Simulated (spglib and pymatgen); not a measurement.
Here is the system:

```yaml
crystal:
  lattice:
    - [5.49317, 0.00000, 0.00000]
    - [1.33551, 7.76889, 0.00000]
    - [2.02554, -0.09151, 8.52428]
  atoms:
    - { symbol: Ca, position: [0.00000, 0.00000, 0.00000] }
    - { symbol: H, position: [0.68590, 0.47150, 0.80020] }
    - { symbol: H, position: [0.31410, 0.52850, 0.19980] }
    - { symbol: H, position: [0.28110, 0.47470, 0.67090] }
    - { symbol: H, position: [0.71890, 0.52530, 0.32910] }
    - { symbol: H, position: [0.72110, 0.96950, 0.60870] }
    - { symbol: H, position: [0.27890, 0.03050, 0.39130] }
    - { symbol: S, position: [0.53230, 0.17830, 0.76460] }
    - { symbol: S, position: [0.46770, 0.82170, 0.23540] }
    - { symbol: S, position: [0.93500, 0.66230, 0.73950] }
    - { symbol: S, position: [0.06500, 0.33770, 0.26050] }
    - { symbol: O, position: [0.49680, 0.63350, 0.26320] }
    - { symbol: O, position: [0.50320, 0.36650, 0.73680] }
    - { symbol: O, position: [0.68500, 0.09880, 0.60060] }
    - { symbol: O, position: [0.31500, 0.90120, 0.39940] }
    - { symbol: O, position: [0.71140, 0.88230, 0.19720] }
    - { symbol: O, position: [0.28860, 0.11770, 0.80280] }
    - { symbol: O, position: [0.68520, 0.12920, 0.88000] }
    - { symbol: O, position: [0.31480, 0.87080, 0.12000] }
    - { symbol: O, position: [0.04430, 0.75740, 0.83820] }
    - { symbol: O, position: [0.95570, 0.24260, 0.16180] }
    - { symbol: O, position: [0.22960, 0.24150, 0.35100] }
    - { symbol: O, position: [0.77040, 0.75850, 0.64900] }
    - { symbol: O, position: [0.85220, 0.45170, 0.37900] }
    - { symbol: O, position: [0.14780, 0.54830, 0.62100] }
    - { symbol: O, position: [0.20860, 0.46270, 0.14770] }
    - { symbol: O, position: [0.79140, 0.53730, 0.85230] }
```

**Question.** What is the symmetry of this crystal? Give space group, standard cell and sites.

**Answer.** Triclinic, point group -1, Pearson symbol aP27; the primitive cell holds 27 atoms. Sites, in one of the equivalent choices of origin:

Space group P-1 (No. 2); a = 5.493 Å, b = 7.883 Å, c = 8.762 Å, α = 88.35°, β = 76.63°, γ = 80.25°

| atom | site | symmetry | x | y | z |
|---|---|---|---|---|---|
| Ca | 1a | -1 | 0.0000 | 0.0000 | 0.0000 |
| H | 2i | 1 | 0.3141 | 0.5285 | 0.1998 |
| H | 2i | 1 | 0.2811 | 0.4747 | 0.6709 |
| H | 2i | 1 | 0.2789 | 0.0305 | 0.3913 |
| S | 2i | 1 | 0.5323 | 0.1783 | 0.7646 |
| S | 2i | 1 | 0.0650 | 0.3377 | 0.2605 |
| O | 2i | 1 | 0.4968 | 0.6335 | 0.2632 |
| O | 2i | 1 | 0.6850 | 0.0988 | 0.6006 |
| O | 2i | 1 | 0.2886 | 0.1177 | 0.8028 |
| O | 2i | 1 | 0.3148 | 0.8708 | 0.1200 |
| O | 2i | 1 | 0.9557 | 0.2426 | 0.1618 |
| O | 2i | 1 | 0.2296 | 0.2415 | 0.3510 |
| O | 2i | 1 | 0.1478 | 0.5483 | 0.6210 |
| O | 2i | 1 | 0.2086 | 0.4627 | 0.1477 |

Coordinates from mp-1193655 of the Materials Project (computed, not measured). Analysis: spglib and pymatgen, 0.01 Å.
